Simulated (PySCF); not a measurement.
Gas-phase reaction: 2 BH2Cl ⇌ B + BHCl2 + 3 H

Energies from PySCF (xtb for GFN2), thermal terms from the rigid-rotor harmonic-oscillator model, ideal gas at 1 bar. † marks an energy on the PBE0/def2-TZVP geometry and frequencies; other levels use their own. MP2 and CCSD(T) freeze the core. 6-31G* has spherical d functions here. Open shells (unrestricted): B (multiplicity 2, electronic degeneracy 6), H (multiplicity 2); the rest are closed-shell singlets. GFN2 has no spin-polarisation term. Spin-orbit splitting is ignored; it lowers the true energy and changes the entropy of B. B3LYP is the form with VWN-RPA correlation. BH2Cl: computed as isolated molecules; such fragments, hydroxides, amides, oligomers or adducts are transient or little studied in the gas. MP2 isn't extrapolated to the basis-set limit; its ΔH°(298 K) is 1078.2 kJ in def2-SVP and 1105.2 kJ in def2-TZVPP. CCSD(T) isn't extrapolated to the basis-set limit; its ΔH°(298 K) is 1088.4 kJ in def2-SVP and 1113.8 kJ in def2-TZVPP. The harmonic model lacks anharmonicity and excited electronic states, which grow with temperature; levels with a mode under 35 cm⁻¹ are left out.

```json
[
 {"level": "B3LYP/6-31G*", "ΔE electronic, kJ": "1218", "ΔH°(298 K), kJ": "1160", "ΔS°(298 K), J/K": "297", "ΔG°(1000 K), kJ": "842"},
 {"level": "CCSD(T)/def2-SVP†", "ΔE electronic, kJ": "1144", "ΔH°(298 K), kJ": "1088", "ΔS°(298 K), J/K": "297", "ΔG°(1000 K), kJ": "770"},
 {"level": "GFN2-xTB", "ΔE electronic, kJ": "1623", "ΔH°(298 K), kJ": "1568", "ΔS°(298 K), J/K": "299", "ΔG°(1000 K), kJ": "1248"},
 {"level": "HF/6-31G*", "ΔE electronic, kJ": "994", "ΔH°(298 K), kJ": "933", "ΔS°(298 K), J/K": "297", "ΔG°(1000 K), kJ": "614"},
 {"level": "M06-2X/def2-TZVP†", "ΔE electronic, kJ": "1196", "ΔH°(298 K), kJ": "1140", "ΔS°(298 K), J/K": "297", "ΔG°(1000 K), kJ": "822"},
 {"level": "MP2/def2-SVP†", "ΔE electronic, kJ": "1134", "ΔH°(298 K), kJ": "1078", "ΔS°(298 K), J/K": "297", "ΔG°(1000 K), kJ": "760"},
 {"level": "MP2/def2-TZVPP†", "ΔE electronic, kJ": "1161", "ΔH°(298 K), kJ": "1105", "ΔS°(298 K), J/K": "297", "ΔG°(1000 K), kJ": "787"},
 {"level": "PBE0/def2-QZVP†", "ΔE electronic, kJ": "1181", "ΔH°(298 K), kJ": "1125", "ΔS°(298 K), J/K": "297", "ΔG°(1000 K), kJ": "807"},
 {"level": "PBE0/def2-TZVP", "ΔE electronic, kJ": "1180", "ΔH°(298 K), kJ": "1124", "ΔS°(298 K), J/K": "297", "ΔG°(1000 K), kJ": "805"},
 {"level": "ωB97M-V/def2-TZVP†", "ΔE electronic, kJ": "1195", "ΔH°(298 K), kJ": "1139", "ΔS°(298 K), J/K": "297", "ΔG°(1000 K), kJ": "820"},
 {"level": "ωB97X-V/def2-TZVP†", "ΔE electronic, kJ": "1193", "ΔH°(298 K), kJ": "1137", "ΔS°(298 K), J/K": "297", "ΔG°(1000 K), kJ": "818"}
]
```
ΔH° is lowest at HF/6-31G* and highest at GFN2-xTB. No reference value is set beside these.
